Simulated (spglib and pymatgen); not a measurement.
**CuAgGeSe3 in Cc**

Space group Cc (No. 9); a = 7.109 Å, b = 12.189 Å, c = 7.181 Å, α = γ = 90.00°, β = 111.70°

| atom | site | symmetry | x | y | z |
|---|---|---|---|---|---|
| Cu | 4a | 1 | 0.3911 | 0.5829 | 0.1492 |
| Ag | 4a | 1 | 0.3911 | 0.2549 | 0.1368 |
| Ge | 4a | 1 | 0.3740 | 0.0835 | 0.6186 |
| Se | 4a | 1 | 0.4921 | 0.7494 | 0.0314 |
| Se | 4a | 1 | 0.0118 | 0.0675 | 0.5070 |
| Se | 4a | 1 | 0.0213 | 0.5754 | 0.0001 |

Question: Do the factor-group analysis of the Γ-point phonons.

Answer: Point group m, 12 atoms in the primitive cell, 36 modes. Γ = 18A' + 18A''. Acoustic: 2A' + A''. IR active: 16A' + 17A''. Raman active: 16A' + 17A''. Silent: none. (Labels as in phonopy's character tables, standard setting.)

The structure is the DFT-relaxed one (GGA, GGA+U or r2SCAN) of Materials Project entry mp-1213114. (spglib and pymatgen; tolerance 0.01 Å.)
